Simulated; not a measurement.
# 1T-GeClBr bilayer (AB) in a perpendicular field, part 2 of 3

Wanted: the out-of-plane response of the 1T-GeClBr bilayer (AB). A positive field points along +c.

Plane-wave DFT, PBE-D4, built-in PAW.

So far. Step 2 (Relaxing the slab): The lattice constant a goes from 3.164 to 3.975 Å.

## 3. Single point, field 0

A sawtooth potential applies the field, turning back in the middle of the vacuum. With the dipole correction the typed value is the field outside the slab. The induced dipole is small, so the SCF threshold is tight.

The cell differs from the one that the last finished run ended in (c 48.019 → 27.363 Å).

Contents of input.yaml:

```yaml
crystal:
  lattice:
    - [3.9751102205, 0.0, 0.0]
    - [-1.9875551103, 3.4425464338, 0.0]
    - [0.0, 0.0, 27.3625994976]
  atoms:
    - { symbol: Br, position: [0.6666666667, 0.3333333333, 0.3289161178] }
    - { symbol: Ge, position: [0.0, 0.0, 0.3903671322] }
    - { symbol: Cl, position: [0.3333333333, 0.6666666667, 0.4439349575] }
    - { symbol: Br, position: [0.0, 0.0, 0.5560523883] }
    - { symbol: Ge, position: [0.3333333333, 0.6666666667, 0.6173583958] }
    - { symbol: Cl, position: [0.6666666667, 0.3333333333, 0.6710838822] }
kpoints:
  mp_grid: { grid: [18, 18, 1] }
  band_path:
    path: [[0, 0, 0], [0.5, 0, 0], [0.33333333, 0.33333333, 0], [0, 0, 0]]
    npoints: 16
hamiltonian:
  xc: pbe
  dispersion: d4
scf:
  occupations: { method: fermi_dirac, width: 0.02585 }
  convergence: { dr2_threshold: 1.0e-10 }
efield:
  axis: 3
  dipole_correction: true
  ramp_position: 0.97
  ramp_width: 0.06
  amplitude: 0
output:
  dos: { projected: true, e_range: [-6, 5] }
  bader: true
  write_potential: true
  write_density: true
  volumetric_format: npy
  elf: true
```

Run with:

```
$ dft run input.yaml --threads 4 --pin off --max-ram 6144MiB --backend cpu --events-out ev --progress --plain --runs-dir out
```

Numbers of over 12 decimals in the logs are rounded to 6 here.

What it wrote:

```text
[...]
Crystal: 6 atoms, lattice volume = 374.444 Å³
Basis set: ecut = 420 eV, 7363 PW (Γ)
Bands: 34, of which v1, the nominal top of the filled ones, is band 28 counted from 1 (27 counted from 0)
Symmetry: 6 space group operations
[...]
k-points: 37 of 324 (time reversal used)
[...]
SCF iter   1: F=—  HF=-16320.649718 eV  |F-HF|=—  |Δ(HF+E_count)|=         —  Δρ=1.00e-3  dr2=1.29e-2  ethr=1.77e-3  p=-0.030 e·Å  D=-1.46e-2 V/Å  ΔV_dip=0.40 eV  dr2_dipole=5.14e-4  V_vac-E_F(+/−)=5.88/5.48 eV  ⟨swp⟩=11.5  Hψ=6515  notcnv=0
efield: sawtooth ramp at fractional position 0.9700 (set: `efield.ramp_position`, or a place that a band, a saddle search or an elastic batch's reference lends), width 0.0600; the density the first Hamiltonian is built on has a dipole p = -0.030 e·Å; the dipole correction subtracts the counter field D = -1.46e-2 V/Å, which shifts the + side's vacuum level by +0.40 eV against the − side's; the planar-averaged density in the ramp window peaks in size at 1.1e-5 e/Å³
[...]
SCF iter   2: F=—  HF=-16320.649642 eV  |F-HF|=—  |Δ(HF+E_count)|=   7.64e-5  Δρ=6.10e-4  dr2=4.49e-3  ethr=2.30e-5  p=-0.041 e·Å  D=-1.98e-2 V/Å  ΔV_dip=0.54 eV  dr2_dipole=7.84e-6  V_vac-E_F(+/−)=5.84/5.30 eV  ⟨swp⟩=2.5  Hψ=2481  notcnv=0  defer=42
[...]
SCF iter  11: F=-16320.649502 eV  HF=-16320.649502 eV  |F-HF|=1.27e-11  |Δ(HF+E_count)|=  5.55e-10  Δρ=7.30e-8  dr2=5.21e-11  ethr=1.00e-12  p=-0.046 e·Å  D=-2.24e-2 V/Å  ΔV_dip=0.61 eV  dr2_dipole=2.03e-12  V_vac-E_F(+/−)=5.82/5.20 eV  ⟨swp⟩=8.3  Hψ=3279  notcnv=0
[...]
SCF 1 converged in 11 iterations: F = -16320.649502 eV  dr2 = 5.21e-11
[...]
NSCF: frozen V_eff on 49 k-points
efield: sawtooth ramp at fractional position 0.9700 (kept from the solve that this one continues, or follows in the run), width 0.0600; the density the first Hamiltonian is built on has a dipole p = -0.046 e·Å; the dipole correction subtracts the counter field D = -2.24e-2 V/Å, which shifts the + side's vacuum level by +0.61 eV against the − side's; the planar-averaged density in the ramp window peaks in size at 9.4e-6 e/Å³
[...]
SCF converged after 11 iterations
Free energy (F): -16320.649502 eV
[...]
Internal energy: -16320.649502 eV  (E = F + TS)
E sigma→0 (E₀):  -16320.649502 eV
Fermi energy:    -1.069435 eV
Dipole field:    D = -0.022392 V/Å  (p = -0.046336 e·Å, saw-weighted, corrected)
Work function:   Φ+ = 5.8163 eV   Φ− = 5.2036 eV
Levels:          The Fermi level and band energies are counted from a zero that moves with the ramp; work functions are not
[...]
--- Band table (eV; the first three rows and the last of 37) ---
  k-point 0: bands = [... 24 lower, -3.2910, -3.2910, -3.1581, -2.5460, 0.0462, 0.3704, 1.2899, 1.2899, ... 2 higher]
  k-point 1: bands = [... 24 lower, -3.4265, -3.2987, -2.9801, -2.4899, 0.1566, 0.4751, 1.2549, 1.3215, ... 2 higher]
  k-point 2: bands = [... 24 lower, -3.5970, -3.3220, -2.7585, -2.3887, 0.4123, 0.7192, 1.2068, 1.4085, ... 2 higher]
  k-point 36: bands = [... 24 lower, -3.8791, -3.8123, -2.6092, -2.3152, 1.6590, 1.7407, 2.0577, 2.1253, ... 2 higher]
--- Bader charges: 6 sites ---
  site symbol  charge [e]  shift [e]
     0     Br     -0.4794     0.0001
     1     Ge      1.0477     0.0002
     2     Cl     -0.5723     0.0001
     3     Br     -0.4749     0.0001
     4     Ge      1.0481     0.0002
     5     Cl     -0.5692     0.0001
  estimated error of the sums over rays = 2.8e-4 e
```

The job ended after 29 s (4 threads of Intel Xeon Platinum 8259CL at 2.50GHz (Skylake/Cascade Lake), shared host; peak memory 1 GiB).

Numbers from this step:

```yaml
dipole_along_the_normal: -0.04634 e·Å
gap_along_the_path: 2.323 eV
smallest_direct_gap_along_the_path: 2.592 eV
step_between_the_vacuum_levels: 0.6127 eV
ionisation_energy_upper_face: 7.023 eV
electron_affinity_upper_face: 4.701 eV
ionisation_energy_lower_face: 6.411 eV
gap_the_smaller_of_path_and_mesh: 2.323 eV
```

Running mean over a fixed 2.7 Å (it still follows the layers) of the planar mean; the ramp of the sawtooth is left out. Table of electron's electrostatic potential energy less the Fermi level by z:

| z (Å) | electron's electrostatic potential energy less the Fermi level (eV) |
| --- | --- |
| 3.5 | 5.20 |
| 4.0 | 5.20 |
| 4.5 | 5.20 |
| 5.0 | 5.20 |
| 5.5 | 5.20 |
| 6.0 | 5.18 |
| 6.5 | 5.08 |
| 7.0 | 4.58 |
| 7.5 | 2.81 |
| 8.0 | 0.447 |
| 8.5 | -1.17 |
| 9.0 | -2.65 |
| 9.5 | -4.38 |
| 10.0 | -4.94 |
| 10.5 | -4.19 |
| 11.0 | -3.92 |
| 11.5 | -3.64 |
| 12.0 | -2.03 |
| 12.5 | -0.166 |
| 13.0 | 1.17 |
| 13.5 | 1.78 |
| 14.0 | 1.01 |
| 14.5 | -0.444 |
| 15.0 | -1.71 |
| 15.5 | -3.41 |
| 16.0 | -4.67 |
| 16.5 | -4.24 |
| 17.0 | -3.63 |
| 17.5 | -3.60 |
| 18.0 | -2.50 |
| 18.5 | -0.557 |
| 19.0 | 1.14 |
| 19.5 | 2.79 |
| 20.0 | 4.54 |
| 20.5 | 5.55 |
| 21.0 | 5.77 |
| 21.5 | 5.81 |
| 22.0 | 5.81 |
| 22.5 | 5.82 |
| 23.0 | 5.82 |
| 23.5 | 5.82 |
| 24.0 | 5.82 |

The density of states has structure finer than the step of the table below, so its rows give means over 0.2 eV, whole bins alone (the curve runs from -6 to 2.35 eV). Peaks (eV: height): -3.99: 15.0, -3.63: 12.5, -3.08: 21.5, -2.83: 14.5, -2.64: 17.2, -1.56: 12.4, -1.26: 16.2.

Density of states against energy, zero at the Fermi level of the run, which the smearing sets inside the gap; means over each step:

| energy (eV) | density of states (states/eV a cell) |
| --- | --- |
| -5.6 | 0 |
| -5.4 | 0.0719 |
| -5.2 | 2.32 |
| -5.0 | 3.61 |
| -4.8 | 5.19 |
| -4.6 | 4.67 |
| -4.4 | 5.28 |
| -4.2 | 5.82 |
| -4.0 | 9.03 |
| -3.8 | 6.88 |
| -3.6 | 7.86 |
| -3.4 | 4.96 |
| -3.2 | 7.40 |
| -3.0 | 9.67 |
| -2.8 | 8.73 |
| -2.6 | 12.7 |
| -2.4 | 4.20 |
| -2.2 | 1.00 |
| -2.0 | 1.47 |
| -1.8 | 2.72 |
| -1.6 | 7.29 |
| -1.4 | 3.59 |
| -1.2 | 4.29 |
| -1.0 | 0 |
| -0.8 | 0 |
| -0.6 | 0 |
| -0.4 | 0 |
| -0.2 | 0 |
| 0.0 | 0 |
| 0.2 | 0 |
| 0.4 | 0 |
| 0.6 | 0 |
| 0.8 | 0 |
| 1.0 | 0 |
| 1.2 | 0.179 |
| 1.4 | 0.316 |
| 1.6 | 0.727 |
| 1.8 | 1.89 |
| 2.0 | 3.31 |
| 2.2 | 3.92 |

Projected DOS per atom over height of the atomic layer and energy from the Fermi level. Layers: Br Ge Cl Br Ge Cl from below.

Ten even steps from '0' (0.00 states/eV) to '9' (3.54 states/eV), each cell a mean:
```
050030
030010
000000
000000
000000
000000
000000
000000
000000
000423
423111
101000
200803
703906
906205
104316
326224
214213
113212
223000
000000
000000
```
Columns: height of the atomic layer (Å) from 9 to 18.4 (not evenly spaced); rows upwards: energy from the Fermi level (eV) from -5.96 to 2.32.

The electronic bands at the labelled points (eV, zero at the Fermi level of the run, which the smearing sets inside the gap):

| point | band 25 | band 26 | band 27 | band 28 | band 29 | band 30 | band 31 | band 32 |
| --- | --- | --- | --- | --- | --- | --- | --- | --- |
| Γ | -2.22 | -2.22 | -2.09 | -1.48 | 1.12 | 1.44 | 2.36 | 2.36 |
| halfway | -2.60 | -2.37 | -1.61 | -1.30 | 1.78 | 2.17 | 2.79 | 2.81 |
| M | -2.64 | -2.52 | -2.15 | -1.75 | 1.98 | 2.33 | 3.03 | 3.26 |
| halfway | -2.77 | -2.64 | -1.76 | -1.40 | 2.47 | 2.77 | 2.89 | 3.14 |
| K | -2.81 | -2.74 | -1.54 | -1.25 | 2.73 | 2.81 | 3.13 | 3.19 |
| halfway | -2.67 | -2.47 | -1.53 | -1.21 | 2.25 | 2.46 | 2.57 | 2.85 |
| Γ | -2.22 | -2.22 | -2.09 | -1.48 | 1.12 | 1.44 | 2.36 | 2.36 |

Valence density in the ca plane at fractional y = 0.000, with atoms of Ge and Br within 0.2 Å of it. It is the smooth field of the valence electrons, not physical close to the nuclei.

Ten steps, logarithmic in the rise over the least value, from '0' (0 e/Å³) to '9' (38 e/Å³), each cell a mean:
```
00000000000000000137852000000122222100000000
00000000000000000012321000000012222100000000
00000000000000000001100000000001111000000000
00000000000000011000000000000000000000000000
00000000000000111000000110000000000000111110
00000000000000011000000110000000000000011100
00000000000000000000000000000000010000000000
00000000000000000011110000000011221100000000
00000000000000000124531000000022222100000000
00000000000000000138972000000122112200000000
```
Columns run along c (16.0 Å, from fractional 0.12 to 0.71 of the cell), rows up along a (4.0 Å). Atoms in or near the plane, at fractional coordinates: Ge at (0.39, 0.00), Br at (0.56, 0.00).

Electrostatic potential energy in the ca plane at fractional y = 0.000, with atoms of Ge and Br within 0.2 Å of it. With pseudopotentials it is smooth inside the atoms' cores, unlike the true potential.

Values in eV, 6 rows by 16 columns, each cell a mean:
```
  4   4   4   4   4   2 -13 -35  -7   3   2 -33 -29   1   3   4
  4   4   4   4   4   2  -2  -8   0   3   4  -3  -3   0   2   3
  4   4   4   4   3   0   1   1   1   2   4   3   1  -3  -1   2
  4   4   4   4   3   0   1   0   1   3   4   3   1  -2   0   2
  4   4   4   4   4   2  -4 -16  -1   3   3 -11  -9   1   2   4
  4   4   4   4   4   2 -16 -40  -9   3   1 -38 -33   1   3   4
```
Columns run along c (16.0 Å, from fractional 0.12 to 0.71 of the cell; values clipped at the 3rd and 97th percentile), rows up along a (4.0 Å). Atoms in or near the plane, at fractional coordinates: Ge at (0.39, 0.00), Br at (0.56, 0.00).

ELF in the ca plane at fractional y = 0.000, with atoms of Ge and Br within 0.2 Å of it. It is the smooth field of the valence electrons, not physical close to the nuclei.

Ten even steps from '0' (0.00) to '9' (0.88), each cell a mean:
```
00000000000000000000134201442000279821597300
00000000000000000011124444431000059998985200
00000000000000001345433343323320016899852111
00000000000000013678863111257762001344322322
00000000000000024789885101378874000000013333
00000000000000024688874101368874000111113333
00000000000000012567653222235541003677632222
00000000000000000123223444321110038999974100
00000000000000000000124322441000169964896200
00000000000000000000134111342000289710398400
```
Columns run along c (16.0 Å, from fractional 0.07 to 0.65 of the cell), rows up along a (4.0 Å). Atoms in or near the plane, at fractional coordinates: Ge at (0.39, 0.00), Br at (0.56, 0.00).

The gap is 2.32 eV, with the valence edge 7.02 eV and the conduction edge 4.70 eV under the upper vacuum level.

## 4. Single point, field 0.1 V/Å

Edit input.yaml of step 3 so:

```diff
@@ -28,6 +28,4 @@
   ramp_width: 0.06
-  amplitude: 0
+  amplitude: 0.1
 output:
-  dos: { projected: true, e_range: [-6, 5] }
-  bader: true
   write_potential: true
@@ -35,2 +33 @@
   volumetric_format: npy
-  elf: true
```

What it wrote:

```text
[...]
Crystal: 6 atoms, lattice volume = 374.444 Å³
Basis set: ecut = 420 eV, 7363 PW (Γ)
Bands: 34, of which v1, the nominal top of the filled ones, is band 28 counted from 1 (27 counted from 0)
Symmetry: 6 space group operations
[...]
k-points: 37 of 324 (time reversal used)
[...]
k-point 0: bands = [... 24 lower, -3.2299, -3.2299, -3.2068, -2.5103, -0.0398, 0.4422, 1.2017, 1.2017, ... 2 higher]
  k-point 1: bands = [... 24 lower, -3.3839, -3.2371, -3.0272, -2.4474, 0.0702, 0.5472, 1.1672, 1.2334, ... 2 higher]
  k-point 2: bands = [... 24 lower, -3.5671, -3.2593, -2.8281, -2.3312, 0.3259, 0.7903, 1.1232, 1.3202, ... 2 higher]
  k-point 36: bands = [... 24 lower, -3.8096, -3.7502, -2.6944, -2.2415, 1.5700, 1.6873, 2.0952, 2.1935, ... 2 higher]
[key lines of the parts left out:]
SCF converged after 13 iterations
Free energy (F): -16320.648337 eV
Fermi energy:    -1.077105 eV
Dipole field:    D = 0.011140 V/Å  (p = 0.023051 e·Å, saw-weighted, corrected)
```

The job ended after 19 s (4 threads; peak memory 0.99 GiB).

The dipole is 0.0231 e·Å, 0.0694 e·Å from its value without field, and the gap 2.164 eV.

## 5. Single point, field -0.1 V/Å

Edit input.yaml of step 4 so:

```diff
@@ -28,3 +28,3 @@
   ramp_width: 0.06
-  amplitude: 0.1
+  amplitude: -0.1
 output:
```

What it wrote:

```text
[...]
Crystal: 6 atoms, lattice volume = 374.444 Å³
Basis set: ecut = 420 eV, 7363 PW (Γ)
Bands: 34, of which v1, the nominal top of the filled ones, is band 28 counted from 1 (27 counted from 0)
Symmetry: 6 space group operations
[...]
k-points: 37 of 324 (time reversal used)
[...]
k-point 0: bands = [... 24 lower, -3.3528, -3.3528, -3.1145, -2.5684, 0.1261, 0.3035, 1.3774, 1.3774, ... 2 higher]
  k-point 1: bands = [... 24 lower, -3.4691, -3.3607, -2.9395, -2.5174, 0.2376, 0.4070, 1.3404, 1.4092, ... 2 higher]
  k-point 2: bands = [... 24 lower, -3.4995, -3.3843, -2.7010, -2.4318, 0.4940, 0.6499, 1.2841, 1.4742, ... 2 higher]
  k-point 36: bands = [... 24 lower, -3.9120, -3.8755, -2.5235, -2.3894, 1.7471, 1.7579, 2.0505, 2.0550, ... 2 higher]
[key lines of the parts left out:]
SCF converged after 13 iterations
Free energy (F): -16320.657604 eV
Fermi energy:    -1.061560 eV
Dipole field:    D = -0.055902 V/Å  (p = -0.115678 e·Å, saw-weighted, corrected)
```

Run time: 19 s. Hardware: 4 threads; peak memory 0.95 GiB; 74 s of CPU time.

The dipole is -0.116 e·Å, -0.0693 e·Å from its value without field, and the gap 2.470 eV.

## 6. Atoms held, field 0.5 V/Å

Edit input.yaml of step 5 so:

```diff
@@ -28,3 +28,3 @@
   ramp_width: 0.06
-  amplitude: -0.1
+  amplitude: 0.5
 output:
```

What it wrote:

```text
[...]
Crystal: 6 atoms, lattice volume = 374.444 Å³
Basis set: ecut = 420 eV, 7363 PW (Γ)
Bands: 34, of which v1, the nominal top of the filled ones, is band 28 counted from 1 (27 counted from 0)
Symmetry: 6 space group operations
[...]
k-points: 37 of 324 (time reversal used)
[...]
k-point 0: bands = [... 24 lower, -3.2824, -2.9945, -2.9945, -2.3039, -0.3946, 0.7288, 0.8471, 0.8471, ... 2 higher]
  k-point 1: bands = [... 24 lower, -3.2849, -3.0601, -2.9989, -2.2193, -0.2853, 0.7842, 0.8597, 0.8786, ... 2 higher]
  k-point 2: bands = [... 24 lower, -3.4288, -3.0716, -3.0149, -2.0696, -0.0290, 0.7433, 0.9652, 1.0977, ... 2 higher]
  k-point 36: bands = [... 24 lower, -3.5292, -3.4996, -3.0145, -1.9537, 1.2091, 1.3642, 1.8497, 2.3412, ... 2 higher]
[key lines of the parts left out:]
SCF converged after 14 iterations
Free energy (F): -16320.713178 eV
Fermi energy:    -1.111931 eV
Dipole field:    D = 0.145669 V/Å  (p = 0.301433 e·Å, saw-weighted, corrected)
```

Elapsed: 21 s, on 4 threads; peak memory 0.99 GiB; 81 s of CPU time.

The dipole is 0.301 e·Å, 0.348 e·Å from its value without field, and the gap 1.522 eV.

## 7. Atoms held, field -0.3 V/Å

Edit input.yaml of step 6 so:

```diff
@@ -28,4 +28,6 @@
   ramp_width: 0.06
-  amplitude: 0.5
+  amplitude: -0.3
 output:
+  dos: { projected: true, e_range: [-6, 5] }
+  bader: true
   write_potential: true
@@ -33 +35,2 @@
   volumetric_format: npy
+  elf: true
```

What it wrote:

```text
[...]
Crystal: 6 atoms, lattice volume = 374.444 Å³
Basis set: ecut = 420 eV, 7363 PW (Γ)
Bands: 34, of which v1, the nominal top of the filled ones, is band 28 counted from 1 (27 counted from 0)
Symmetry: 6 space group operations
[...]
k-points: 37 of 324 (time reversal used)
[...]
k-point 36: bands = [... 24 lower, -3.9756, -3.7744, -2.5384, -2.3517, 1.6813, 1.8983, 1.9184, 2.1567, ... 2 higher]
--- Bader charges: 6 sites ---
  site symbol  charge [e]  shift [e]
     0     Br     -0.4639     0.0001
     1     Ge      1.0457     0.0002
     2     Cl     -0.5820     0.0001
     3     Br     -0.4631     0.0001
     4     Ge      1.0458     0.0002
     5     Cl     -0.5825     0.0001
  estimated error of the sums over rays = 2.8e-4 e
[key lines of the parts left out:]
SCF converged after 13 iterations
Free energy (F): -16320.694603 eV
Fermi energy:    -1.045307 eV
Dipole field:    D = -0.122898 V/Å  (p = -0.254313 e·Å, saw-weighted, corrected)
```

Elapsed: 31 s, on 4 threads; peak memory 0.99 GiB; 2 min of CPU time.

The dipole is -0.254 e·Å, -0.208 e·Å from its value without field, and the gap 2.420 eV.

## 8. Response, atoms held

This step: plane-wave DFT, PBE-D4, built-in PAW; response to a field along the normal, atoms held.

The dipoles give the slope, and the difference of two potentials shows where the field is screened.

Numbers from this step:

| Property | Result |
| --- | --- |
| equivalent conductor thickness p/(ε₀AE) | 9.172 Å |
| distance between the outer atoms | 9.363 Å |

The dipole of the cell by applied field:

| applied field (V/Å) | dipole of the cell (e·Å) |
| --- | --- |
| -0.300 | -0.254 |
| -0.100 | -0.116 |
| 0.000 | -0.0463 |
| 0.100 | 0.0231 |
| 0.500 | 0.301 |

[end of part 2 of 3]

[Logs are printed without paths, hosts, clocks, repeated set-up lines and the standing remarks that a program may print on its own settings, such as how far it seeks lower states.]

[Hosts, paths, dates, database ids (printed as entryN), source tags and the programs' standing remarks are cut or masked in the printed files.]

[Maps of the electrostatic potential energy from the program leave out the sawtooth potential of an applied field or a dipole correction, so their vacuum need not be flat; planar profiles and work functions include it.]

[The density of states shown here was stored with 400 of the rows of the run's finer table, so its peaks can read low, often by over a quarter, or be missed, and its means over a window can be off by a tenth or more.]
